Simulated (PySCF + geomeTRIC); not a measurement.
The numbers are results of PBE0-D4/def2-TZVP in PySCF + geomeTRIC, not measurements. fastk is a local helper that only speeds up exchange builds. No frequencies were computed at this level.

```python
import json, numpy as np
from pyscf import gto, dft
from fastk import lowrank_exchange
atoms = """
Cl     1.609959     1.247529    -0.031732
C      0.662591    -0.168762    -0.202760
C     -0.662201    -0.167856    -0.225118
Cl    -1.612865     1.249734    -0.086123
H      1.230063    -1.081163    -0.292972
H     -1.227551    -1.079484    -0.334449
"""
def scf(charge, spin, dm0=None):
    mol = gto.M(atom=atoms, basis='def2-tzvp', ecp={}, charge=charge, spin=spin, verbose=3, max_memory=3780)
    mf = dft.KS(mol, xc='pbe0').density_fit(auxbasis="def2-universal-jkfit")
    mf.disp = 'd4'
    mf.grids.level = 3
    mf.conv_tol = 1e-8
    mf.max_cycle = 60
    mf.kernel(dm0)
    if not mf.converged:
        mf = mf.newton().run(mf.mo_coeff, mf.mo_occ).undo_soscf()
    return mf
mf = scf(0, 0)
from pyscf.geomopt.geometric_solver import kernel as optimize
path = []
done, mol = optimize(mf, maxsteps=80, assert_convergence=False, callback=lambda env: path.append((env["energy"], bool(env["g_scanner"].converged))))
res = dict(converged=bool(done and path[-1][1]), energy=path[-1][0], path=[e for e, c in path], xyz=mol.atom_coords(unit="Angstrom").tolist(), nao=mol.nao)
json.dump(res, open("result.json", "w"))
```

Output:

```
converged SCF energy = -997.451710308023
Geometry optimization cycle 1
converged SCF energy = -997.451710308028
cycle 1: E = -997.451710308  dE = -997.452  norm(grad) = 0.00964119
Geometry optimization cycle 2
converged SCF energy = -997.451134625941
cycle 2: E = -997.451134626  dE = 0.000575682  norm(grad) = 0.00830584
Geometry optimization cycle 3
converged SCF energy = -997.451793776817
cycle 3: E = -997.451793777  dE = -0.000659151  norm(grad) = 0.00561544
Geometry optimization cycle 4
converged SCF energy = -997.451902209145
cycle 4: E = -997.451902209  dE = -0.000108432  norm(grad) = 0.00270397
Geometry optimization cycle 5
converged SCF energy = -997.451906809865
cycle 5: E = -997.45190681  dE = -4.60072e-06  norm(grad) = 0.000523773
Geometry optimization cycle 6
converged SCF energy = -997.451907085849
cycle 6: E = -997.451907086  dE = -2.75984e-07  norm(grad) = 3.8358e-05
<class 'geometric.internal.Distance'> : 5
<class 'geometric.internal.Angle'> : 4
<class 'geometric.internal.OutOfPlane'> : 2
<class 'geometric.internal.Dihedral'> : 4
<class 'geometric.internal.TranslationX'> : 1
<class 'geometric.internal.TranslationY'> : 1
<class 'geometric.internal.TranslationZ'> : 1
<class 'geometric.internal.RotationA'> : 1
<class 'geometric.internal.RotationB'> : 1
<class 'geometric.internal.RotationC'> : 1
Step    0 : Gradient = 3.936e-03/5.549e-03 (rms/max) Energy = -997.4517103080
Step    1 : Displace = 6.845e-02/1.070e-01 (rms/max) Trust = 1.000e-01 (=) Grad = 3.391e-03/5.151e-03 (rms/max) E (change) = -997.4511346259 (+5.757e-04) Quality = -1.227
Step    2 : Displace = 3.362e-02/5.263e-02 (rms/max) Trust = 3.423e-02 (x) Grad = 2.292e-03/2.804e-03 (rms/max) E (change) = -997.4517937768 (-8.347e-05) Quality = 0.236
Step    3 : Displace = 1.370e-02/2.306e-02 (rms/max) Trust = 1.681e-02 (-) Grad = 1.104e-03/1.797e-03 (rms/max) E (change) = -997.4519022091 (-1.084e-04) Quality = 1.107
Step    4 : Displace = 1.540e-03/1.977e-03 (rms/max) Trust = 2.377e-02 (+) Grad = 2.138e-04/3.465e-04 (rms/max) E (change) = -997.4519068099 (-4.601e-06) Quality = 1.155
Step    5 : Displace = 6.761e-04/9.659e-04 (rms/max) Trust = 3.362e-02 (+) Grad = 1.566e-05/2.246e-05 (rms/max) E (change) = -997.4519070858 (-2.760e-07) Quality = 0.860
Converged! =D
```

Cost: very roughly 70 core-seconds.
